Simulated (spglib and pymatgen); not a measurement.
Simulated powder pattern, Cu Kα1, λ = 1.54056 Å (kinematic, ideal powder, no thermal factors, no anomalous dispersion; the 14 strongest lines at most, above 1 %, up to 2θ = 90°):

```csv
2θ (°),I/Imax (%)
8.91,27
17.06,68
17.64,52
19.28,94
29.23,32
33.91,65
34.52,25
38.31,69
39.37,70
43.30,100
43.59,37
46.76,41
47.43,81
66.87,26
```

**Question.** To which candidate does the pattern belong?
A. Ca4Ni4Ge3, Cmcm (No. 63), a = 4.1760 Å, b = 10.3851 Å, c = 19.8288 Å, α = β = γ = 90.00°
B. Ca(NiO2)2, Pnma (No. 62), a = 8.8864 Å, b = 2.9680 Å, c = 10.3395 Å, α = β = γ = 90.00°
C. Ce2Ni3Ge5, Ibam (No. 72), a = 9.7432 Å, b = 11.7346 Å, c = 5.9405 Å, α = β = γ = 90.00°
D. Ho3NiGe2, Pnma (No. 62), a = 11.3272 Å, b = 4.1468 Å, c = 11.2406 Å, α = β = γ = 90.00°

**Answer.** A, Ca4Ni4Ge3, Cmcm (No. 63), a = 4.1760 Å, b = 10.3851 Å, c = 19.8288 Å, α = β = γ = 90.00°

Other candidates: Ca(NiO2)2, DFT-relaxed, Materials Project mp-1372361; Ce2Ni3Ge5, DFT-relaxed, Materials Project mp-1213960; Ho3NiGe2, DFT-relaxed, Materials Project mp-1190282.

The structure is the DFT-relaxed one (GGA, GGA+U or r2SCAN) of Materials Project entry mp-1192309. Analysis: spglib and pymatgen, 0.01 Å.
